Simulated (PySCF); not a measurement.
Gas-phase reaction: 3 SiHCl2 + c-Si3H6 → 3 SiH3Cl + 3 SiCl

Computed with PySCF (xtb for GFN2) and rigid-rotor harmonic-oscillator thermochemistry at 1 bar. † marks an energy on the PBE0/def2-TZVP geometry and frequencies; other levels use their own. CCSD(T) freezes the core. 6-31G* has spherical d functions here. Open shells (unrestricted): SiHCl2 (multiplicity 2), SiCl (multiplicity 2, electronic degeneracy 4); the rest are closed-shell singlets. GFN2 has no spin-polarisation term. Spin-orbit splitting is ignored; it lowers the true energy and changes the entropy of SiCl. B3LYP is the form with VWN-RPA correlation. SiHCl2, c-Si3H6: computed as isolated molecules; such fragments, hydroxides, amides, oligomers or adducts are transient or little studied in the gas. CCSD(T) isn't extrapolated to the basis-set limit; its ΔH°(298 K) is 168.5 kJ in def2-SVP and 197.9 kJ in def2-TZVPP. The harmonic model lacks anharmonicity and excited electronic states, which grow with temperature; levels with a mode under 35 cm⁻¹ are left out.

ΔH° and ΔS° at 298 K: B3LYP/6-31G* 169 kJ, 274 J/K; B3LYP/def2-TZVP† 177 kJ, 271 J/K; CCSD(T)/def2-TZVPP† 198 kJ, 271 J/K; GFN2-xTB -34 kJ, 261 J/K.

Q: With the heat capacities included, give log10 K (1 bar) at 600, 800, 1200, 1400, 1800 K from B3LYP/6-31G*, B3LYP/def2-TZVP†, CCSD(T)/def2-TZVPP†, GFN2-xTB.

A: 
```tsv
T (K)	B3LYP/6-31G*	B3LYP/def2-TZVP†	CCSD(T)/def2-TZVPP†	GFN2-xTB
600	-0.7	-1.5	-3.4	16.3
800	2.7	2.1	0.7	15.4
1200	6.0	5.6	4.6	14.2
1400	6.9	6.5	5.7	13.9
1800	8.1	7.7	7.1	13.3
```
